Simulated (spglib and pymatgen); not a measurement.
# DyBi$_{2}$ClO$_{4}$: one structure

The cell below is in an arbitrary setting: basis, origin, orientation and order of atoms are not standard.

```cif
data_Bi2ClDyO4
_chemical_formula_sum 'Bi2 Cl1 Dy1 O4'
_space_group_name_H-M_alt 'P 1'
_space_group_IT_number 1
_cell_length_a 9.07588
_cell_length_b 5.51168
_cell_length_c 9.87729
_cell_angle_alpha 106.201
_cell_angle_beta 23.240
_cell_angle_gamma 90.000
loop_
_space_group_symop_operation_xyz
  'x, y, z'
loop_
_atom_site_label
_atom_site_type_symbol
_atom_site_fract_x
_atom_site_fract_y
_atom_site_fract_z
_atom_site_occupancy
Bi1 Bi 0.13923 0.52302 0.37008 1
Bi2 Bi 0.69329 0.52302 0.37008 1
Cl1 Cl 0.91626 0.02302 0.37008 1
Dy1 Dy 0.41626 0.02302 0.37008 1
O1 O 0.06894 0.02302 0.87008 1
O2 O 0.76358 0.52302 0.87008 1
O3 O 0.76358 0.02302 0.87008 1
O4 O 0.06894 0.52302 0.87008 1
```

**Question.** Reduce this cell to its standard setting and name the space group.

**Answer.** Tetragonal, point group 4/mmm, Pearson symbol tP8; the primitive cell holds 8 atoms. Sites, in one of the equivalent choices of origin:

Space group P4/mmm (No. 123); a = 3.897 Å, b = 3.897 Å, c = 9.076 Å, α = 90.00°, β = 90.00°, γ = 90.00°

```
atom  site  symmetry       x       y       z
----  ----  --------  ------  ------  ------
Dy      1a     4/mmm  0.0000  0.0000  0.0000
Bi      2h       4mm  0.5000  0.5000  0.2770
Cl      1b     4/mmm  0.0000  0.0000  0.5000
O       4i      2mm.  0.0000  0.5000  0.1527
```

Coordinates from mp-552008 of the Materials Project (computed, not measured). Analysis: spglib and pymatgen, 0.01 Å.
